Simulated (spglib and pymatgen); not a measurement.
Space group C2/c (No. 15); a = 26.955 Å, b = 8.179 Å, c = 13.088 Å, α = γ = 90.00°, β = 99.77°

```csv
atom,site,symmetry,x,y,z
Cs,8f,1,0.4487,0.2502,0.0666
Cs,8f,1,0.3468,0.1857,0.3555
Cs,8f,1,0.1622,0.1873,0.3004
Er,4e,2,0.0000,0.2167,0.2500
Er,4c,-1,0.2500,0.2500,0.0000
Cl,8f,1,0.3244,0.0575,0.0796
Cl,8f,1,0.0559,0.4415,0.1841
Cl,8f,1,0.1803,0.0455,0.0354
Cl,8f,1,0.0559,0.0177,0.6916
Cl,8f,1,0.0566,0.2209,0.4314
Cl,8f,1,0.2498,0.3845,0.1814
```

### Question
Do the factor-group analysis of the Γ-point phonons.

### Answer
Point group 2/m, 40 atoms in the primitive cell, 120 modes. Γ = 28Ag + 29Bg + 31Au + 32Bu. Acoustic: Au + 2Bu. IR active: 30Au + 30Bu. Raman active: 28Ag + 29Bg. Silent: none. (Labels as in phonopy's character tables, standard setting.)

The structure is the DFT-relaxed one (GGA, GGA+U or r2SCAN) of Materials Project entry mp-1213797. Analysis: spglib and pymatgen, 0.01 Å.
